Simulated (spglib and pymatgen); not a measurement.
This cell was written in a non-standard basis with a shifted origin.

```xyz
2
Lattice="5.3444 -3.0856 0.0000 -1.7815 3.0856 5.7215 5.3444 -3.0856 5.7215" Properties=species:S:1:pos:R:3 pbc="T T T"
Er     3.4817    -0.0368    10.5168
Ho     1.7003     0.9917     7.6561
```

**Question.** Determine the space group and list the independent atoms.

**Answer.** Hexagonal, point group -6m2, Pearson symbol hP2; the primitive cell holds 2 atoms. Sites, in one of the equivalent choices of origin:

Space group P-6m2 (No. 187); a = 3.5629 Å, b = 3.5629 Å, c = 5.7215 Å, α = 90.00°, β = 90.00°, γ = 120.00°

| atom | site | symmetry | x | y | z |
|---|---|---|---|---|---|
| Ho | 1a | -6m2 | 0.0000 | 0.0000 | 0.0000 |
| Er | 1d | -6m2 | 0.3333 | 0.6667 | 0.5000 |

Coordinates from mp-1223785 of the Materials Project (computed, not measured). Worked out with spglib and pymatgen to 0.01 Å.
